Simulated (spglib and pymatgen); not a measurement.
Space group P6/mmm (No. 191); a = b = 5.347 Å, c = 9.231 Å, α = β = 90.00°, γ = 120.00°

```tsv
atom	site	symmetry	x	y	z
K	1b	6/mmm	0.0000	0.0000	0.5000
As	4h	3m.	0.3333	0.6667	0.2078
Br	1a	6/mmm	0.0000	0.0000	0.0000
O	6i	2mm	0.5000	0.5000	0.3159
```

Question: What layers does a cut along (101) meet, and what is the surface unit cell?

Answer: Surface mesh 5.347 Å × 10.668 Å, angle 104.5°, area 55.22 Å². The stacking repeats (up to a lateral shift) every 4.139 Å. Layers (atoms within 0.1 Å grouped), per mesh:

```
layer  height (Å)  atoms  gap to next (Å)
-----  ----------  -----  ---------------
1            0.00      O             0.55
2            0.55     O2             0.24
3            0.79     As             0.52
4            1.31     Br             0.52
5            1.83     As             0.24
6            2.07     O2             0.55
7            2.61      O             0.59
8            3.21     As             0.17
9            3.38      K             0.17
10           3.55     As             0.59
```

Coordinates from mp-23083 of the Materials Project (computed, not measured). Analysis: spglib and pymatgen, 0.01 Å.
